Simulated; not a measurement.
# Relaxing random alloy of the MnP-type NiSi-NiGe line, x = 0.625 (64 atoms), part 3 of 3

Wanted: the relaxed structure of random alloy of the MnP-type NiSi-NiGe line, x = 0.625 (64 atoms) and its electronic structure.

Kohn-Sham DFT, PBE, PAW (set soft_2), plane waves.

The cell: 32 Ni, 12 Si and 20 Ge. The host structure and its lattice constant were typed by rule, without a check against the phase diagram. The main run has no spin polarisation.

So far. Step 3 (Cell and atoms relaxed): The relaxation changed the energy by -20.0 meV/atom, and atoms moved by 0.082 Å r.m.s., 0.14 Å at most. Step 6 (K-mesh 3×4×3): Forces differ from those of the single point at the relaxed geometry by 9.0 meV/Å r.m.s.; the energy by +5.0 meV/atom and the pressure by +0.093 GPa. It took 8.9 s and 9 cycles; the reference's time can't be set against it, since the two runs asked for unlike analyses.

## 7. Functional r2SCAN (500 eV)

The meta-GGA r2SCAN uses the kinetic energy density as well as the density and its gradient. Besides, the cutoff goes from 420 to 500 eV.

This step: Kohn-Sham DFT, r2SCAN, PAW (set soft_2), plane waves.

input.yaml

```yaml
crystal:
  lattice:
    - [10.7598, 0.0018, -0.00122]
    - [0.00115, 6.72793, -0.00165]
    - [-0.00132, -0.00278, 11.63819]
  atoms:
    [... the 64 atom lines of step 5 ...]
kpoints:
  mp_grid: { grid: [2, 3, 2] }
hamiltonian:
  xc: r2scan
scf:
  occupations: { method: fermi_dirac, width: 0.1 }
output:
  forces: true
  stress: true
  populations: true
  dos:
    method: { smearing: { sigma: 0.08 } }
    de: 0.05
    projected: { site_lists: { Ge: [Ge], Ni: [Ni], Si: [Si] } }
  eigenvalues: true
```

The run is started by

```bash
dft run input.yaml --threads 11 --pin off --max-ram 102400MiB --backend cuda --events-out ev --progress --plain --runs-dir out
```

Numbers of over 12 decimals in the logs are rounded to 6 here.

The program printed:

```text
[...]
GPU FFT provider: cuFFT
GPU libraries: cuBLAS 13.8.2, cuFFT 12.4.0, cuSOLVER 12.3.4
Crystal: 64 atoms, lattice volume = 842.502 Å³
Basis set: ecut = 500 eV, 21425 PW (Γ), exchange–correlation on 320×200×360 points (64 copies of the dense FFT grid, shifted against one another)
Bands: 543, of which v1, the nominal top of the filled ones, is band 452 counted from 1 (451 counted from 0)
Symmetry: 1 space group operations
[...]
k-points: 8 of 12 (time reversal used)
[...]
GPU buffer pool allocated for 360000 grid points (all kernels)
[...]
SCF iter   1: F=—  HF=-280795.963833 eV  |F-HF|=—  |Δ(HF+E_count)|=         —  Δρ=2.66e-2  dr2=4.78e0  dr2_τ=1.56e0  ethr=1.77e-3  ⟨swp⟩=5.0  Hψ=14963  notcnv=0  defer=119
[...]
SCF iter  20: F=—  HF=-280797.696542 eV  |F-HF|=—  |Δ(HF+E_count)|=   2.27e-9  Δρ=3.41e-6  dr2=1.05e-7  dr2_τ=2.47e-10  ethr=1.11e-11  ⟨swp⟩=4.0  Hψ=15058  notcnv=0
SCF iter  21: F=-280797.696542 eV  HF=-280797.696542 eV  |F-HF|=2.56e-8  |Δ(HF+E_count)|=   4.13e-9  Δρ=1.52e-6  dr2=2.88e-8  dr2_τ=6.95e-11  ethr=1.11e-11  ⟨swp⟩=3.0  Hψ=11572  notcnv=0
SCF 1 converged in 21 iterations: F = -280797.696542 eV  dr2 = 2.88e-8
[...]
SCF converged after 21 iterations
Free energy (F): -280797.696542 eV
[...]
Internal energy: -280797.237446 eV  (E = F + TS)
E sigma→0 (E₀):  -280797.466994 eV
Entropy (-TS):   -0.459096 eV (-7.173 meV/atom)
Fermi energy:    14.776384 eV
[...]
Σ components = -280797.696542   (vs F -280797.696542, Δ=0.00e0)
--- Forces (eV/Å), atoms counted from 1 ---
  atom   1  Ni    -0.08293727     0.03916862     0.08091121
  atom   2  Ni     0.08924561    -0.00126046     0.09033858
  atom   3  Ni     0.08394772     0.02331528    -0.10205027
  atom   4  Ni    -0.06765992     0.02883565    -0.09131828
[...]
atom  64  Ge     0.01711009     0.00651606     0.04156832
  max |Σ_I F_I| component: 2.74e-5 eV/Å
--- Stress (GPa, compression-positive) ---
       -5.541824      -0.008462       0.013869
       -0.008462      -4.503871       0.004324
        0.013869       0.004324      -4.748863
  P = ⅓ Tr σ = -4.9315 GPa (-49.315 kbar)
--- Band table (eV; the first three rows and the last of 8) ---
[...]
--- Löwdin populations: 64 sites ---
  site symbol       q [e]
     0     Ni     17.4799
     1     Ni     17.4798
     2     Ni     17.4745
[...]
63     Ge     14.3608
  spilling = 0.007162 (of n_electrons = 904.000000)
```

Run time: 8.8 s. Hardware: 1 × NVIDIA H100 80GB HBM3 with 11 threads of AMD EPYC 7R13 (Zen 3), shared host; peak memory 3 GiB.

That memory is the host's; the program planned up to 37.1 GiB on the GPU.

Geometry and reference: those of the single point at the relaxed geometry.

Forces differ from those of the single point at the relaxed geometry by 55 meV/Å r.m.s.; the pressure by -4.9 GPa. It took 8.8 s and 21 cycles; the reference's time can't be set against it, since the two runs asked for unlike analyses.

## 8. Functional PBEsol

PBEsol restores the gradient expansion of exchange for slowly varying densities and usually gives shorter bonds in solids than PBE.

This step: Kohn-Sham DFT, PBEsol, PAW (set soft_2), plane waves.

Changes to input.yaml since step 7:

```diff
@@ -10,3 +10,3 @@
 hamiltonian:
-  xc: r2scan
+  xc: pbesol
 scf:
```

The program printed:

```text
[...]
GPU FFT provider: cuFFT
GPU libraries: cuBLAS 13.8.2, cuFFT 12.4.0, cuSOLVER 12.3.4
Crystal: 64 atoms, lattice volume = 842.502 Å³
Basis set: ecut = 420 eV, 16503 PW (Γ), exchange–correlation on 144×90×160 points (8 copies of the dense FFT grid, shifted against one another)
Bands: 543, of which v1, the nominal top of the filled ones, is band 452 counted from 1 (451 counted from 0)
Symmetry: 1 space group operations
[...]
k-points: 8 of 12 (time reversal used)
[...]
GPU buffer pool allocated for 259200 grid points (all kernels)
[...]
SCF iter   1: F=—  HF=-278315.564963 eV  |F-HF|=—  |Δ(HF+E_count)|=         —  Δρ=1.72e-2  dr2=1.46e0  ethr=1.77e-3  ⟨swp⟩=5.0  Hψ=14899  notcnv=0  defer=86
[...]
SCF iter   9: F=—  HF=-278315.359356 eV  |F-HF|=—  |Δ(HF+E_count)|=   2.61e-7  Δρ=7.96e-6  dr2=7.47e-7  ethr=2.88e-10  ⟨swp⟩=2.0  Hψ=5485  notcnv=0  defer=395
SCF iter  10: F=-278315.359356 eV  HF=-278315.359356 eV  |F-HF|=7.01e-8  |Δ(HF+E_count)|=   7.37e-8  Δρ=2.55e-6  dr2=7.15e-8  ethr=1.11e-11  ⟨swp⟩=8.9  Hψ=20522  notcnv=0
SCF 1 converged in 10 iterations: F = -278315.359356 eV  dr2 = 7.15e-8
[...]
SCF converged after 10 iterations
Free energy (F): -278315.359356 eV
[...]
Internal energy: -278314.858321 eV  (E = F + TS)
E sigma→0 (E₀):  -278315.108838 eV
Entropy (-TS):   -0.501035 eV (-7.829 meV/atom)
Fermi energy:    14.748623 eV
[...]
Σ components = -278315.359356   (vs F -278315.359356, Δ=0.00e0)
--- Forces (eV/Å), atoms counted from 1 ---
  atom   1  Ni    -0.02883214     0.02318658     0.00000154
  atom   2  Ni     0.04235934    -0.00075890     0.01300256
  atom   3  Ni     0.02417530     0.01241209    -0.00937247
  atom   4  Ni    -0.00570813     0.01887292    -0.01689725
[...]
atom  64  Ge     0.05759146    -0.00107985    -0.01192973
  max |Σ_I F_I| component: 1.65e-5 eV/Å
--- Stress (GPa, compression-positive) ---
       -6.558339      -0.007883       0.007242
       -0.007883      -6.141424       0.002582
        0.007242       0.002582      -6.423784
  P = ⅓ Tr σ = -6.3745 GPa (-63.745 kbar)
--- Band table (eV; the first three rows and the last of 8) ---
[...]
--- Löwdin populations: 64 sites ---
  site symbol       q [e]
     0     Ni     17.4824
     1     Ni     17.4830
     2     Ni     17.4775
[...]
63     Ge     14.3546
  spilling = 0.007255 (of n_electrons = 904.000000)
```

Elapsed: 5.1 s, on 1 × NVIDIA H100 80GB HBM3 with 11 threads; peak memory 2.6 GiB; 18 s of CPU time.

That memory is the host's; the program planned up to 35.5 GiB on the GPU.

Geometry and reference: those of the single point at the relaxed geometry.

Forces differ from those of the single point at the relaxed geometry by 28 meV/Å r.m.s.; the pressure by -6.4 GPa.

## 9. Cost against change

Differences are against the single point at the relaxed geometry (Kohn-Sham DFT, PBE, PAW (set soft_2), plane waves), whose r.m.s. force component is 0.00296 eV/Å. Energies are set beside the reference only for runs with its functional, potentials and electron count. Times are for 1 × NVIDIA H100 80GB HBM3 with 11 threads of AMD EPYC 7R13 (Zen 3), shared host. The reference's time includes grids, which some other runs skip.

```tsv
run	Δ force, r.m.s. (meV/Å)	Δ energy (meV/atom)	Δ pressure (GPa)	cycles	time	host memory (GiB)	planned on the GPU (GiB)
reference	-	-	-	9	4.8 s	2.6	36
k-mesh 3×4×3	8.96	4.96	0.0933	9	8.9 s	3.1	42
functional r2SCAN (500 eV)	54.8	-	-4.94	21	8.8 s	3.0	37
functional PBEsol	28.1	-	-6.39	10	5.1 s	2.6	36
```

## 10. Summary of results

| Quantity | Value |
| --- | --- |
| energy change in the relaxation | -20.03 meV/atom |
| r.m.s. displacement | 0.082 Å |
| largest displacement | 0.138 Å |
| free energy per atom | -4381.6365 eV/atom |
| density | 7.229 g/cm³ |
| pressure | 0.01088 GPa |
| r.m.s. force component | 0.00296 eV/Å |
| wall time of the 6 DFT runs | 46 s |

What this shows: Relaxation lowers the energy by 20.0 meV/atom and moves atoms by 0.082 Å r.m.s.; the r.m.s. force component goes from 0.35 to 0.0030 eV/Å. Displacements are taken in the final cell, so they leave out its strain. The cell grew by 0.1 % in volume. From the first step to the last the energy fell by 1.282 eV, across changes of basis, and the largest move was 0.14 Å (Ni36). 58 levels are partly filled, by over 2 % (on the run's k-points): no clear gap opens at this level.

Among the changes of functional, dispersion, potentials or spin set against this reference, functional r2SCAN (500 eV) moves the forces most, by 55 meV/Å r.m.s.

[Logs are printed without paths, hosts, clocks, repeated set-up lines and the standing remarks that a program may print on its own settings, such as how far it seeks lower states.]

[Hosts, paths, dates, database ids (printed as entryN), source tags and the programs' standing remarks are cut or masked in the printed files.]
